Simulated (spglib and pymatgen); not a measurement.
This cell was written in a non-standard basis with a shifted origin.

```
AgAsSe
1.0
    0.00000    -4.05637     0.00000
   12.52866     4.05637     0.00000
   12.52866     4.05637     6.26614
Ag As Se
4 4 4
Cartesian
  5.33320   0.29364   0.29645
 15.55859   2.32183   3.42952
 11.59753   0.29364   4.40917
  9.29426   2.32183   1.27610
  7.44704   2.32183   3.11302
 13.44476   4.35001   6.24609
 19.70909   4.35001   4.72567
 13.71137   2.32183   1.59260
 15.58315   4.35001   5.16230
 11.57297   2.32183   2.67639
 21.84748   4.35001   5.80946
  5.30864  -1.73454   2.02923
```

Question: Find the space group, the conventional cell and the occupied Wyckoff positions.

Answer: Orthorhombic, point group mmm, Pearson symbol oP12; the primitive cell holds 12 atoms. Sites, in one of the equivalent choices of origin:

Space group Pnma (No. 62); a = 12.5287 Å, b = 4.0564 Å, c = 6.2661 Å, α = β = γ = 90.00°

| atom | site | symmetry | x | y | z |
|---|---|---|---|---|---|
| Ag | 4c | .m. | 0.1581 | 0.7500 | 0.0782 |
| As | 4c | .m. | 0.0106 | 0.7500 | 0.3713 |
| Se | 4c | .m. | 0.1600 | 0.2500 | 0.8016 |

Structure: Materials Project mp-985442, relaxed with DFT. Analysis: spglib and pymatgen, 0.01 Å.
